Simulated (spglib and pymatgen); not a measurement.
LaNdN₂: one structure

```yaml
crystal:
  lattice:
    - [1.84717, 1.06646, 6.04446]
    - [-1.84717, 1.06646, 6.04446]
    - [0.00000, -2.13293, 6.04446]
  atoms:
    - { symbol: La, position: [0.50000, 0.50000, 0.50000] }
    - { symbol: Nd, position: [0.00000, 0.00000, 0.00000] }
    - { symbol: N, position: [0.25142, 0.25142, 0.25142] }
    - { symbol: N, position: [0.74858, 0.74858, 0.74858] }
```

Question: Compute the reciprocal basis b1, b2, b3 (a_i·b_j = 2π δ_ij).

Answer: rows in 1/Å:
```
 1.7008   0.9819   0.3465
-1.7008   0.9819   0.3465
 0.0000  -1.9639   0.3465
```

Zone volume 3.472 Å⁻³.

Question: Reduce the Γ-centred 14×14×14 Monkhorst–Pack mesh by symmetry and time reversal: how many points are left?

Answer: 288 of 2744.

Coordinates from mp-1222795 of the Materials Project (computed, not measured). By spglib and pymatgen, symprec 0.01 Å.
